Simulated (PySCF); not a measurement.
Gas-phase reaction: Si2H5 + 3 OH + 5 O ⇌ 2 Si(OH)4

Energies from PySCF (xtb for GFN2), thermal terms from the rigid-rotor harmonic-oscillator model, ideal gas at 1 bar. † marks an energy on the PBE0/def2-TZVP geometry and frequencies; other levels use their own. Open shells (unrestricted): Si2H5 (multiplicity 2), OH (multiplicity 2), O (multiplicity 3); the rest are closed-shell singlets. GFN2 has no spin-polarisation term. Spin-orbit splitting is ignored; it lowers the true energy and changes the entropy of OH, O. B3LYP is the form with VWN-RPA correlation. Si2H5: computed as isolated molecules; such fragments, hydroxides, amides, oligomers or adducts are transient or little studied in the gas.

GFN2-xTB gives ΔH°(298 K) = -6164 kJ.

### Question
What do r2SCAN/def2-TZVP†, PBE/def2-SVP, B3LYP/def2-TZVP† give?

### Answer
r2SCAN/def2-TZVP†: -4171 kJ; PBE/def2-SVP: -4191 kJ; B3LYP/def2-TZVP†: -4080 kJ. For scale, ΔH°(298 K) is -6164 kJ at this level, -4225 kJ at ωB97M-V/def2-TZVP†, and runs from -6164 to -2579 kJ over the 20 levels computed († marks an energy on the PBE0/def2-TZVP geometry).
